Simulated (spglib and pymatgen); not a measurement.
## KAg₂ structure problem

KAg2: hexagonal, a = 5.8373 Å, b = 5.8373 Å, c = 9.7922 Å, α = 90.00°, β = 90.00°, γ = 120.00°.

Compute d for (1 -1 2) and (320) and their interplanar angle.

d(1 -1 2) = 3.517 Å, d(320) = 1.160 Å, angle between normals 85.4°; both lie in the zone [-4 6 5].

Compute d for (3 2 -2) and (031) and their interplanar angle.

d(3 2 -2) = 1.129 Å, d(031) = 1.661 Å, angle between normals 43.0°; both lie in the zone [8 -3 9].

Compute d for (1 3 -1) and (130) and their interplanar angle.

d(1 3 -1) = 1.388 Å, d(130) = 1.402 Å, angle between normals 8.1°; both lie in the zone [3 -1 0].

The structure is the DFT-relaxed one (GGA, GGA+U or r2SCAN) of Materials Project entry mp-12735. Analysis: spglib and pymatgen, 0.01 Å.
